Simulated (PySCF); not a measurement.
Gas-phase reaction: 2 WO2(OH)2 + 3 O2 = 2 WO3 + 4 HO2

Energies from PySCF, thermal terms from the rigid-rotor harmonic-oscillator model, ideal gas at 1 bar. † marks an energy on the PBE0/def2-TZVP geometry and frequencies; other levels use their own. MP2 and CCSD(T) freeze the core. Open shells (unrestricted): O2 (multiplicity 3), HO2 (multiplicity 2); the rest are closed-shell singlets. B3LYP is the form with VWN-RPA correlation. W: scalar-relativistic def2 core potential, no spin-orbit coupling. No R ln 2 is added for the mirror-image form of WO2(OH)2. MP2 isn't extrapolated to the basis-set limit; its ΔH°(298 K) is 1287.7 kJ in def2-SVP and 1282.8 kJ in def2-TZVPP. CCSD(T) isn't extrapolated to the basis-set limit; its ΔH°(298 K) is 1219.5 kJ in def2-SVP and 1222.6 kJ in def2-TZVPP. The harmonic model lacks anharmonicity and excited electronic states, which grow with temperature; levels with a mode under 35 cm⁻¹ are left out. Warning, large T1 diagnostic: WO2(OH)2, WO3 (CCSD(T)/def2-SVP†, CCSD(T)/def2-TZVPP†).

```json
[
 {"level": "B3LYP/def2-TZVP†", "ΔE electronic, kJ": "1191", "ΔH°(298 K), kJ": "1186", "ΔS°(298 K), J/K": "202", "ΔG°(1000 K), kJ": "1004"},
 {"level": "CCSD(T)/def2-SVP†", "ΔE electronic, kJ": "1224", "ΔH°(298 K), kJ": "1220", "ΔS°(298 K), J/K": "202", "ΔG°(1000 K), kJ": "1038"},
 {"level": "CCSD(T)/def2-TZVPP†", "ΔE electronic, kJ": "1227", "ΔH°(298 K), kJ": "1223", "ΔS°(298 K), J/K": "202", "ΔG°(1000 K), kJ": "1041"},
 {"level": "HF/def2-TZVP†", "ΔE electronic, kJ": "1329", "ΔH°(298 K), kJ": "1325", "ΔS°(298 K), J/K": "202", "ΔG°(1000 K), kJ": "1143"},
 {"level": "MP2/def2-TZVPP†", "ΔE electronic, kJ": "1287", "ΔH°(298 K), kJ": "1283", "ΔS°(298 K), J/K": "202", "ΔG°(1000 K), kJ": "1101"},
 {"level": "PBE/def2-SVP", "ΔE electronic, kJ": "1163", "ΔH°(298 K), kJ": "1156", "ΔS°(298 K), J/K": "188", "ΔG°(1000 K), kJ": "988"},
 {"level": "PBE0/def2-SVP†", "ΔE electronic, kJ": "1226", "ΔH°(298 K), kJ": "1221", "ΔS°(298 K), J/K": "202", "ΔG°(1000 K), kJ": "1039"},
 {"level": "LDA/def2-TZVP†", "ΔE electronic, kJ": "1219", "ΔH°(298 K), kJ": "1215", "ΔS°(298 K), J/K": "202", "ΔG°(1000 K), kJ": "1033"}
]
```
ΔH° is lowest at PBE/def2-SVP and highest at HF/def2-TZVP†. No reference value is set beside these.
